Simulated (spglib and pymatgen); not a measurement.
```
CELL_PARAMETERS angstrom
      1.85725     1.07228     9.37797
     -1.85725     1.07228     9.37797
      0.00000    -2.14456     9.37797
ATOMIC_POSITIONS crystal
  Tm 0.28366 0.28366 0.28366
  Tm 0.71634 0.71634 0.71634
  Cl 0.11073 0.11073 0.11073
  Cl 0.88927 0.88927 0.88927
  O  0.36296 0.36296 0.36296
  O  0.63704 0.63704 0.63704
```

Q: Give the reciprocal lattice vectors (with 2π) and the volume of the Brillouin zone.

A: rows in 1/Å:
```
 1.6915   0.9766   0.2233
-1.6915   0.9766   0.2233
 0.0000  -1.9532   0.2233
```

Zone volume 2.214 Å⁻³.

Q: Reduce the Γ-centred 7×7×7 Monkhorst–Pack mesh by symmetry and time reversal: how many points are left?

A: 44 of 343.

Q: Give a standard band path and its points in this reciprocal basis.

A: Several could match; the one computed here: the path of Hinuma et al. (seekpath, lattice type hR1): Γ–T, T–H_2, H_0–L, L–Γ, Γ–S_0, S_2–F, F–Γ.

```csv
point,k1,k2,k3
Γ,0.0000,0.0000,0.0000
T,0.5000,0.5000,0.5000
H_2,0.8246,0.1754,0.5000
H_0,0.5000,-0.1754,0.1754
L,0.5000,0.0000,0.0000
S_0,0.3377,-0.3377,0.0000
S_2,0.6623,0.0000,0.3377
F,0.5000,0.0000,0.5000
```

The structure is the DFT-relaxed one (GGA, GGA+U or r2SCAN) of Materials Project entry mp-772295. Analysis: spglib and pymatgen, 0.01 Å.
